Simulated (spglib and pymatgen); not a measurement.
Here is the system:

```
CELL_PARAMETERS angstrom
      0.00000     6.25765     6.25765
      6.25765     0.00000     6.25765
      6.25765     6.25765     0.00000
ATOMIC_POSITIONS crystal
  Zr 0.62500 0.12500 0.12500
  Zr 0.12500 0.12500 0.62500
  Zr 0.12500 0.62500 0.12500
  Zr 0.12500 0.12500 0.12500
  Zr 0.31752 0.31752 0.68248
  Zr 0.56752 0.56752 0.93248
  Zr 0.68248 0.68248 0.31752
  Zr 0.93248 0.93248 0.56752
  Zr 0.68248 0.31752 0.31752
  Zr 0.93248 0.56752 0.56752
  Zr 0.31752 0.68248 0.68248
  Zr 0.56752 0.93248 0.93248
  Zr 0.31752 0.68248 0.31752
  Zr 0.56752 0.93248 0.56752
  Zr 0.68248 0.31752 0.68248
  Zr 0.93248 0.56752 0.93248
  Pt 0.28317 0.90561 0.90561
  Pt 0.34439 0.34439 0.96683
  Pt 0.90561 0.28317 0.90561
  Pt 0.34439 0.34439 0.34439
  Pt 0.90561 0.90561 0.90561
  Pt 0.34439 0.96683 0.34439
  Pt 0.90561 0.90561 0.28317
  Pt 0.96683 0.34439 0.34439
  N  0.12500 0.62500 0.62500
  N  0.62500 0.62500 0.12500
  N  0.62500 0.12500 0.62500
  N  0.62500 0.62500 0.62500
```

Q: Determine the space group and list the independent atoms.

A: Cubic, point group m-3m, Pearson symbol cF112; the primitive cell holds 28 atoms. Sites, in one of the equivalent choices of origin:

Space group Fd-3m, origin choice 1 (No. 227); a = b = c = 12.515 Å, α = β = γ = 90.00°

| atom | site | symmetry | x | y | z |
|---|---|---|---|---|---|
| Zr | 16d | .-3m | 0.6250 | 0.6250 | 0.6250 |
| Zr | 48f | 2.mm | 0.0000 | 0.0000 | 0.1825 |
| Pt | 32e | .3m | 0.4056 | 0.4056 | 0.4056 |
| N | 16c | .-3m | 0.1250 | 0.1250 | 0.1250 |

Coordinates from mp-1194252 of the Materials Project (computed, not measured). Analysis: spglib and pymatgen, 0.01 Å.
